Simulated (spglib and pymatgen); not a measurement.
Lu5Ni19B6: hexagonal, a = 4.9160 Å, b = 4.9160 Å, c = 16.9711 Å, α = 90.00°, β = 90.00°, γ = 120.00°.

### Question
Compute d for (-1 -1 3) and (232) and their interplanar angle.

### Answer
d(-1 -1 3) = 2.254 Å, d(232) = 0.970 Å, angle between normals 149.3°; both lie in the zone [-11 8 -1].

### Question
Compute d for (-1 3 3) and (-1 -1 2) and their interplanar angle.

### Answer
d(-1 3 3) = 1.548 Å, d(-1 -1 2) = 2.361 Å, angle between normals 121.9°; both lie in the zone [9 -1 4].

### Question
Give the spacings of the planes (2 -1 2) and (2 1 -1) and the angle between them.

### Answer
d(2 -1 2) = 2.361 Å, d(2 1 -1) = 1.602 Å, angle between normals 53.1°; both lie in the zone [-1 6 4].

Coordinates from mp-8531 of the Materials Project (computed, not measured). By spglib and pymatgen, symprec 0.01 Å.
